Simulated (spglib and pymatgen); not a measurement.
Space group R-3, hexagonal axes (No. 148); a = b = 5.939 Å, c = 15.376 Å, α = β = 90.00°, γ = 120.00°

```csv
atom,site,symmetry,x,y,z
Ca,6c,3.,0.0000,0.0000,0.1376
Bi,6c,3.,0.0000,0.0000,0.3533
O,18f,1,0.0126,0.2948,0.2545
```

Expand the sites to the full conventional cell.

30 atoms, in fractional coordinates:

```csv
atom,x,y,z
Ca,0.0000,0.0000,0.1376
Ca,0.0000,0.0000,0.8624
Ca,0.3333,0.6667,0.5291
Ca,0.3333,0.6667,0.8043
Ca,0.6667,0.3333,0.1957
Ca,0.6667,0.3333,0.4709
Bi,0.0000,0.0000,0.3533
Bi,0.0000,0.0000,0.6467
Bi,0.3333,0.6667,0.0200
Bi,0.3333,0.6667,0.3134
Bi,0.6667,0.3333,0.6866
Bi,0.6667,0.3333,0.9800
O,0.0126,0.2948,0.2545
O,0.0385,0.3845,0.9212
O,0.0511,0.6793,0.4122
O,0.2822,0.9874,0.2545
O,0.2948,0.2822,0.7455
O,0.3207,0.3719,0.4122
O,0.3459,0.9615,0.9212
O,0.3719,0.0511,0.5878
O,0.3845,0.3459,0.0788
O,0.6155,0.6541,0.9212
O,0.6281,0.9489,0.4122
O,0.6541,0.0385,0.0788
O,0.6793,0.6281,0.5878
O,0.7052,0.7178,0.2545
O,0.7178,0.0126,0.7455
O,0.9489,0.3207,0.5878
O,0.9615,0.6155,0.0788
O,0.9874,0.7052,0.7455
```

Structure: Materials Project mp-867749, relaxed with DFT. Analysis: spglib and pymatgen, 0.01 Å.
